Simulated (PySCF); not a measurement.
Gas-phase reaction: 2 Ge₂H₆ + 2 Cl₂ ⇌ 3 GeH₄ + GeCl₄

Computed with PySCF and rigid-rotor harmonic-oscillator thermochemistry at 1 bar. † marks an energy on the PBE0/def2-TZVP geometry and frequencies; other levels use their own. MP2 and CCSD(T) freeze the core. All species are closed-shell singlets. Ge: all electrons, no relativistic terms. MP2 isn't extrapolated to the basis-set limit; its ΔH°(298 K) is -639.4 kJ in def2-SVP and -601.1 kJ in def2-TZVPP. CCSD(T) isn't extrapolated to the basis-set limit; its ΔH°(298 K) is -603.4 kJ in def2-SVP and -567.3 kJ in def2-TZVPP. The harmonic model lacks anharmonicity and excited electronic states, which grow with temperature; levels with a mode under 35 cm⁻¹ are left out. Internal rotation in Ge₂H₆ is treated as a harmonic vibration of one conformer, which makes the entropy rough.

ΔH° and ΔS° at 298 K: CCSD(T)/def2-TZVPP† -567 kJ, -44 J/K; HF/def2-TZVP† -617 kJ, -44 J/K; MP2/def2-TZVPP† -601 kJ, -44 J/K; PBE0/def2-TZVP -541 kJ, -44 J/K.

Question: With the heat capacities included, give log10 K (1 bar) at 1000, 1200, 1400, 1600, 1800 K from CCSD(T)/def2-TZVPP†, HF/def2-TZVP†, MP2/def2-TZVPP†, PBE0/def2-TZVP.

Answer: 
```json
[
 {"T (K)": "1000", "CCSD(T)/def2-TZVPP†": "27.1", "HF/def2-TZVP†": "29.7", "MP2/def2-TZVPP†": "28.8", "PBE0/def2-TZVP": "25.7"},
 {"T (K)": "1200", "CCSD(T)/def2-TZVPP†": "22.1", "HF/def2-TZVP†": "24.2", "MP2/def2-TZVPP†": "23.5", "PBE0/def2-TZVP": "20.9"},
 {"T (K)": "1400", "CCSD(T)/def2-TZVPP†": "18.5", "HF/def2-TZVP†": "20.3", "MP2/def2-TZVPP†": "19.7", "PBE0/def2-TZVP": "17.5"},
 {"T (K)": "1600", "CCSD(T)/def2-TZVPP†": "15.8", "HF/def2-TZVP†": "17.4", "MP2/def2-TZVPP†": "16.9", "PBE0/def2-TZVP": "14.9"},
 {"T (K)": "1800", "CCSD(T)/def2-TZVPP†": "13.7", "HF/def2-TZVP†": "15.1", "MP2/def2-TZVPP†": "14.6", "PBE0/def2-TZVP": "12.9"}
]
```
